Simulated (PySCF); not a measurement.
PySCF input file for Be(GeH3)2 (BeGe2H6), SMILES [GeH3][Be][GeH3], TDDFT-PBE/def2-SVPD. The structure is a stationary point at PBE-D3(BJ)/def2-SVP. The structure was generated by enumeration; whether it is a known compound was not checked.

```python
import numpy as np
from pyscf import gto, scf, dft, tdscf

mol = gto.M(
    atom='''
    Be    0.00000000   -0.00000000   -0.00000000
    Ge    0.00000000   -0.00000000   -2.20896321
    H     1.43336537   -0.03728306   -2.81664850
    H    -0.74897077   -1.22268930   -2.81664850
    H    -0.68439461    1.25997237   -2.81664850
    Ge    0.00000000    0.00000000    2.20896321
    H     1.43336537    0.03728306    2.81664851
    H    -0.74897077    1.22268930    2.81664850
    H    -0.68439461   -1.25997236    2.81664851
    ''',
    basis='def2-SVPD',
    charge=0,
    spin=0,
    symmetry=True,
    max_memory=1600,
    verbose=4,
)
mf = dft.RKS(mol, xc='pbe').density_fit(auxbasis='def2-universal-jkfit')
mf.grids.level = 3
mf.conv_tol = 1e-9
mf.max_cycle = 100
mf.kernel()
mf.grids = dft.Grids(mol).set(level=1).build(with_non0tab=True)  # coarser grid for the response kernel
td = tdscf.TDDFT(mf)
td.singlet = True
td.nstates = 10
td.conv_tol = 1e-4
td.positive_eig_threshold = 1e-6
td.kernel(x0=td.get_init_guess(mf, 15))
td.analyze()
tt = tdscf.TDA(mf)
tt.singlet = False
tt.nstates = 4
tt.conv_tol = 1e-4
tt.positive_eig_threshold = 1e-6
tt.kernel(x0=tt.get_init_guess(mf, 9))
tt.analyze(verbose=3)
```

Program output:

```
PySCF version 2.14.0

[INPUT] verbose = 4
[INPUT] num. atoms = 9
[INPUT] num. electrons = 74
[INPUT] charge = 0
[INPUT] spin (= nelec alpha-beta = 2S) = 0
[INPUT] symmetry True subgroup None
[INPUT] Mole.unit = angstrom
[INPUT] Symbol           X                Y                Z      unit          X                Y                Z       unit  Magmom
[INPUT]  1 Be     0.000000000000   0.000000000000   0.000000000000 AA    0.000000000000   0.000000000000   0.000000000000 Bohr   0.0
[INPUT]  2 Ge     0.000000000000   0.000000000000  -2.208963210000 AA    0.000000000000   0.000000000000  -4.174335486140 Bohr   0.0
[INPUT]  3 H      1.433365370000  -0.037283060000  -2.816648500000 AA    2.708667985736  -0.070454772486  -5.322694254167 Bohr   0.0
[INPUT]  4 H     -0.748970770000  -1.222689300000  -2.816648500000 AA   -1.415349630605  -2.310547912436  -5.322694254167 Bohr   0.0
[INPUT]  5 H     -0.684394610000   1.259972370000  -2.816648500000 AA   -1.293318374029   2.381002703819  -5.322694254167 Bohr   0.0
[INPUT]  6 Ge     0.000000000000   0.000000000000   2.208963210000 AA    0.000000000000   0.000000000000   4.174335486140 Bohr   0.0
[INPUT]  7 H      1.433365370000   0.037283060000   2.816648510000 AA    2.708667985736   0.070454772486   5.322694273064 Bohr   0.0
[INPUT]  8 H     -0.748970770000   1.222689300000   2.816648500000 AA   -1.415349630605   2.310547912436   5.322694254167 Bohr   0.0
[INPUT]  9 H     -0.684394610000  -1.259972360000   2.816648510000 AA   -1.293318374029  -2.381002684922   5.322694273064 Bohr   0.0

nuclear repulsion = 274.758836873438
point group symmetry = D3, use subgroup C2
symmetry origin: [-5.10736789e-10  2.55368399e-10  5.10736786e-10]
symmetry axis x: [9.42782184e-11 1.00000000e+00 1.14195085e-10]
symmetry axis y: [ 2.11739676e-11 -1.14195085e-10  1.00000000e+00]
symmetry axis z: [ 1.00000000e+00 -9.42782184e-11 -2.11739676e-11]
num. orbitals of irrep A = 68
num. orbitals of irrep B = 68
number of shells = 58
number of NR pGTOs = 242
number of NR cGTOs = 136
basis = def2-SVPD
ecp = {}


[settings echo left out]
init E= -4169.77998974154
HOMO (B) = -0.271745626146501  LUMO (A) = -0.115673827510729  gap/eV = 4.24693
cycle= 1 E= -4171.07419931472  delta_E= -1.29  |g|= 0.652  |ddm|= 3.29
HOMO (B) = -0.244340259853717  LUMO (A) = -0.10406275895314  gap/eV = 3.81715
cycle= 2 E= -4171.0587983749  delta_E= 0.0154  |g|= 0.77  |ddm|= 1.11
HOMO (B) = -0.229587774861397  LUMO (A) = -0.0907423501498399  gap/eV = 3.77818
cycle= 3 E= -4171.11359701579  delta_E= -0.0548  |g|= 0.0469  |ddm|= 0.788
HOMO (B) = -0.239831972162097  LUMO (A) = -0.0975872614025293  gap/eV = 3.87068
cycle= 4 E= -4171.11435436586  delta_E= -0.000757  |g|= 0.007  |ddm|= 0.123
HOMO (B) = -0.239468204064522  LUMO (A) = -0.0971993295569429  gap/eV = 3.87133
cycle= 5 E= -4171.11437359436  delta_E= -1.92e-05  |g|= 0.00187  |ddm|= 0.016
HOMO (B) = -0.239632686067123  LUMO (A) = -0.0974664093474984  gap/eV = 3.86854
cycle= 6 E= -4171.11437527256  delta_E= -1.68e-06  |g|= 0.000635  |ddm|= 0.00495
HOMO (B) = -0.239560084278377  LUMO (A) = -0.0973638447666514  gap/eV = 3.86936
cycle= 7 E= -4171.11437546865  delta_E= -1.96e-07  |g|= 1.79e-05  |ddm|= 0.00155
HOMO (B) = -0.239557526566065  LUMO (A) = -0.0973627636035794  gap/eV = 3.86932
cycle= 8 E= -4171.11437546879  delta_E= -1.46e-10  |g|= 3.59e-06  |ddm|= 9.45e-05
HOMO (B) = -0.23955824365787  LUMO (A) = -0.0973635511204467  gap/eV = 3.86931
Extra cycle  E= -4171.11437546878  delta_E= 6.37e-12  |g|= 2.22e-06  |ddm|= 2.21e-05
converged SCF energy = -4171.11437546878
tot grids = 34752
Overwritten attributes  positive_eig_threshold  of <class 'pyscf.tdscf.rks.CasidaTDDFT'>


******** <class 'pyscf.tdscf.rks.CasidaTDDFT'> for <class 'pyscf.df.df_jk.DFSymAdaptedRKS'> ********
nstates = 10 singlet
deg_eia_thresh = 1.000e-03
wfnsym = None
conv_tol = 0.0001
eigh lindep = 1e-12
eigh level_shift = 0
eigh max_cycle = 100


Excitation energies (eV)
[4.03364657 4.03365574 5.42141693 5.51347838 5.54711186 5.54711864
 5.5818885  5.58190623 5.67605152 5.73854189]

** Singlet excitation energies and oscillator strengths **
Excited State   1:    B      4.03365 eV    307.37 nm  f=0.0000
      37 -> 38       -0.70374
Excited State   2:    A      4.03366 eV    307.37 nm  f=0.0000
      37 -> 39       -0.70374
Excited State   3:    A      5.42142 eV    228.69 nm  f=0.0000
      34 -> 38       -0.49998
      35 -> 39        0.50001
Excited State   4:    B      5.51348 eV    224.87 nm  f=0.0000
      32 -> 38        0.49998
      33 -> 39       -0.50001
Excited State   5:    B      5.54711 eV    223.51 nm  f=0.0000
      34 -> 39       -0.49362
      35 -> 38        0.49360
Excited State   6:    A      5.54712 eV    223.51 nm  f=0.0000
      34 -> 38       -0.49362
      35 -> 39       -0.49360
Excited State   7:    A      5.58189 eV    222.12 nm  f=0.0029
      32 -> 39        0.42982
      33 -> 38       -0.42984
      36 -> 38       -0.34966
Excited State   8:    B      5.58191 eV    222.12 nm  f=0.0029
      32 -> 38        0.42987
      33 -> 39        0.42985
      36 -> 39       -0.34961
Excited State   9:    B      5.67605 eV    218.43 nm  f=0.0006
      34 -> 39       -0.37669
      35 -> 38       -0.37671
      37 -> 40        0.45916
Excited State  10:    A      5.73854 eV    216.06 nm  f=0.0749
      32 -> 39        0.24567
      33 -> 38       -0.24566
      36 -> 38        0.58328
      37 -> 43       -0.15611

** Transition electric dipole moments (AU) **
state          X           Y           Z        Dip. S.      Osc.
  1        -0.0000      0.0001      0.0000      0.0000      0.0000
  2        -0.0001     -0.0000      0.0000      0.0000      0.0000
  3        -0.0000      0.0000     -0.0000      0.0000      0.0000
  4        -0.0000     -0.0000      0.0001      0.0000      0.0000
  5        -0.0000      0.0116      0.0000      0.0001      0.0000
  6        -0.0117     -0.0000      0.0000      0.0001      0.0000
  7         0.1455     -0.0000     -0.0000      0.0212      0.0029
  8        -0.0000      0.1455     -0.0000      0.0212      0.0029
  9         0.0000     -0.0000     -0.0652      0.0043      0.0006
 10        -0.7297     -0.0000      0.0000      0.5324      0.0749

** Transition velocity dipole moments (imaginary part, AU) **
state          X           Y           Z        Dip. S.      Osc.
  1        -0.0000      0.0000      0.0000      0.0000      0.0000
  2        -0.0000     -0.0000     -0.0000      0.0000      0.0000
  3        -0.0000      0.0000      0.0000      0.0000      0.0000
  4        -0.0000     -0.0000      0.0000      0.0000      0.0000
  5         0.0000      0.0027      0.0000      0.0000      0.0000
  6        -0.0027      0.0000     -0.0000      0.0000      0.0000
  7         0.0325      0.0000      0.0000      0.0011      0.0034
  8         0.0000      0.0325     -0.0000      0.0011      0.0034
  9         0.0000     -0.0000     -0.0195      0.0004      0.0012
 10        -0.1596     -0.0000      0.0000      0.0255      0.0806

** Transition magnetic dipole moments (imaginary part, AU) **
state          X           Y           Z
  1        -0.0000      1.0789      0.0000
  2        -1.0789      0.0000     -0.0000
  3        -0.0000      0.0000      0.0000
  4         0.0000      0.0000     -0.5122
  5         0.0000      0.1522      0.0000
  6        -0.1522      0.0000      0.0000
  7        -0.0231     -0.0000      0.0000
  8         0.0000     -0.0231     -0.0000
  9        -0.0000     -0.0000      0.0006
 10        -0.0005      0.0000      0.0000
Overwritten attributes  positive_eig_threshold  of <class 'pyscf.tdscf.rks.TDA'>


******** <class 'pyscf.tdscf.rks.TDA'> for <class 'pyscf.df.df_jk.DFSymAdaptedRKS'> ********
nstates = 4 triplet
deg_eia_thresh = 1.000e-03
wfnsym = None
conv_tol = 0.0001
eigh lindep = 1e-12
eigh level_shift = 0
eigh max_cycle = 100


Excitation energies (eV)
[3.47438433 3.47439094 4.32044794 4.32047795]

** Triplet excitation energies and oscillator strengths **
Excited State   1:    B      3.47438 eV    356.85 nm  f=0.0000
Excited State   2:    A      3.47439 eV    356.85 nm  f=0.0000
Excited State   3:    A      4.32045 eV    286.97 nm  f=0.0000
Excited State   4:    B      4.32048 eV    286.97 nm  f=0.0000
```

The run converged.
